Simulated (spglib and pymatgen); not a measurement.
A powder of Sr₃CoRuO₆ is trigonal.

Simulated powder pattern, Cu Kα, λ = 1.54184 Å (kinematic, ideal powder, no thermal factors, no anomalous dispersion; the 18 strongest lines at most, above 1 %, up to 2θ = 90°):

```
2θ (°)  I/Imax (%)
------  ----------
18.21           11
19.06           16
30.22           67
31.81          100
38.68           21
39.34           13
41.85           11
43.06           26
44.45           40
52.65          9.1
55.69           14
56.68           16
57.98           20
59.57          8.1
62.84          5.9
64.53          7.4
66.48           12
88.31           11
```

Q: Index the lines and give the lattice centring and cell parameters.

A: Centring R, a = b = 9.7436 Å, c = 11.1657 Å, α = β = 90.00°, γ = 120.00°. Lines: 18.21° (1 1 -2 0), 19.06° (0 1 -1 2), 30.22° (1 1 -2 3), 31.81° (3 0 -3 0), 38.68° (0 2 -2 4), 39.34° (1 3 -4 1), 41.85° (3 1 -4 2), 43.06° (2 1 -3 4), 44.45° (2 2 -4 3), 52.65° (1 1 -2 6), 55.69° (1 4 -5 3)+(4 1 -5 3), 56.68° (3 3 -6 0), 57.98° (3 2 -5 4), 59.57° (3 0 -3 6)+(0 3 -3 6), 62.84° (2 2 -4 6), 64.53° (0 5 -5 4), 66.48° (6 0 -6 0), 88.31° (3 5 -8 4)+(7 0 -7 4). The structure behind the pattern has space group R-3c, hexagonal axes (No. 167); the lines alone need not fix it.

Coordinates from mp-1191382 of the Materials Project (computed, not measured). By spglib and pymatgen, symprec 0.01 Å.
